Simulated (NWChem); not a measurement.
C2H4Cl2Si; SMILES C=C(Cl)[SiH2]Cl

```xyz
9

C     -1.4727    -1.6458    -0.6984
C     -0.4954    -0.9664    -0.0908
Cl     1.0866    -1.6677     0.1134
Si    -0.6961     0.7577     0.6163
Cl     0.5465     2.0774    -0.3756
H     -2.4580    -1.1881    -0.8242
H     -1.3251    -2.6592    -1.0834
H     -2.1093     1.1821     0.4185
H     -0.3177     0.7658     2.0541
```
Atoms are numbered in this order, from 1.

Program: NWChem. The geometry was optimised at PBE0/def2-SVP.

For level Hartree-Fock/def2-TZVP:

- highest occupied level (eV): -10.39
- orbital gap (eV): 12.89
- dipole (D): 2.52

Question: What are these values for level TPSSh/def2-TZVP?

Answer: 
| Property | Value |
|---|---|
| highest occupied level (eV) | -7.21 |
| orbital gap (eV) | 5.59 |
| dipole (D) | 2.13 |
